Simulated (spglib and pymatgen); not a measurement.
**Rb2LiCeI6: one structure**

A powder of Rb2LiCeI6 is cubic.

Simulated powder pattern, Cu Kα, λ = 1.54184 Å (kinematic, ideal powder, no thermal factors, no anomalous dispersion; the 18 strongest lines at most, above 1 %, up to 2θ = 90°):

```csv
2θ (°),I/Imax (%)
12.57,8.7
14.53,22
24.20,11
25.30,100
29.29,95
31.99,8.3
32.84,12
41.90,71
44.58,6.2
49.58,46
51.94,25
58.09,4.5
60.75,11
62.83,3.5
66.88,18
68.85,31
76.53,23
82.13,14
```

What lattice and cell parameters give these lines?

Centring F, a = b = c = 12.196 Å, α = β = γ = 90.00°. Lines: 12.57° (111), 14.53° (200), 24.20° (311), 25.30° (222), 29.29° (400), 31.99° (331), 32.84° (420), 41.90° (440), 44.58° (442)+(600), 49.58° (622), 51.94° (444), 58.09° (731)+(553), 60.75° (800), 62.83° (644)+(820), 66.88° (662), 68.85° (840), 76.53° (844), 82.13° (10 2 2)+(666). The structure behind the pattern has space group Fm-3m (No. 225); the lines alone need not fix it.

Coordinates from mp-1110750 of the Materials Project (computed, not measured). (spglib and pymatgen; tolerance 0.01 Å.)
